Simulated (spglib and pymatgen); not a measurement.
This cell was written in a non-standard basis with a shifted origin.

```xyz
17
Lattice="-5.1530 0.0000 5.1530 5.1530 5.1530 0.0000 0.0000 0.0000 -10.3061" Properties=species:S:1:pos:R:3 pbc="T T T"
Ge     1.6342     5.1217     0.5987
In     1.6342     5.1217    -4.5543
In    -0.9423     2.5452     0.5990
In     4.2107     5.1214    -1.9778
In     1.6345     2.5452    -1.9778
In    -0.9423     2.5452    -4.5547
In     1.6339     2.5452    -7.1309
In     4.2107     5.1220    -7.1309
Ir    -0.9423     2.5452    -1.9778
O      2.6754     4.0806    -0.4424
O      0.5931     1.0098    -5.5955
O     -2.2790     1.2085    -5.7942
O      2.8741     3.8819    -3.3145
O      0.3944     3.8819    -5.7942
O      0.3944     1.2085    -8.4676
O      0.5931     4.0806     1.6398
O     -2.4777     1.0098     1.6398
```

### Question
What is the symmetry of this crystal? Give space group, standard cell and sites.

### Answer
Cubic, point group -43m, Pearson symbol cF68; the primitive cell holds 17 atoms. Sites, in one of the equivalent choices of origin:

Space group F-43m (No. 216); a = 10.306 Å, b = 10.306 Å, c = 10.306 Å, α = 90.00°, β = 90.00°, γ = 90.00°

```json
[
 {"atom": "In", "site": "24f", "symmetry": "2.mm", "x": "0.0000", "y": "0.0000", "z": "0.2500"},
 {"atom": "In", "site": "4c", "symmetry": "-43m", "x": "0.2500", "y": "0.2500", "z": "0.2500"},
 {"atom": "Ge", "site": "4d", "symmetry": "-43m", "x": "0.7500", "y": "0.7500", "z": "0.7500"},
 {"atom": "Ir", "site": "4a", "symmetry": "-43m", "x": "0.0000", "y": "0.0000", "z": "0.0000"},
 {"atom": "O", "site": "16e", "symmetry": ".3m", "x": "0.6490", "y": "0.6490", "z": "0.6490"},
 {"atom": "O", "site": "16e", "symmetry": ".3m", "x": "0.3703", "y": "0.3703", "z": "0.3703"}
]
```

Coordinates from mp-558992 of the Materials Project (computed, not measured). Analysis: spglib and pymatgen, 0.01 Å.
